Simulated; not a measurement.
Species: SiClF3, charge 0, singlet. SiClF3 (chloro(trifluoro)silane, SMILES F[Si](F)(F)Cl).
B3LYP-D3(BJ)/def2-TZVP minimum from the program:
```xyz
5

F     -0.8784     1.4362    -0.3376
Si    -0.3311     0.0118     0.0395
F     -1.0319    -1.0516    -0.8819
F     -0.7165    -0.2912     1.5330
Cl     1.6633    -0.0592    -0.1985
```

Hartree-Fock and CCSD(T) correlation energies in hartree. UHF or UKS for unpaired electrons; spin-orbit terms are left out. Cores are frozen in correlated methods. No relativity.

```
basis        X        E(HF)  E(corr, CCSD(T))
-----------  -  -----------  ----------------
cc-pV(T+d)Z  3  -1047.18044          -1.09557
cc-pV(Q+d)Z  4  -1047.21813          -1.19646
cc-pV(5+d)Z  5  -1047.22635          withheld
```

Problem. Fit E(corr) = E∞ + A/X³ to X = 3 and 4, predict X = 5, and compare with the run.

Solution. A = (-1.09557 - (-1.19646))/(1/27 - 1/64) = 4.7118; E∞ = -1.19646 - A/64 = -1.27008; at X = 5, E∞ + A/125 = -1.23239. The run gave -1.23345, 1.06 mEh below the prediction. The same form on X = 4 and 5 gives E∞ = -1.27226, 2.18 mEh below the first estimate.
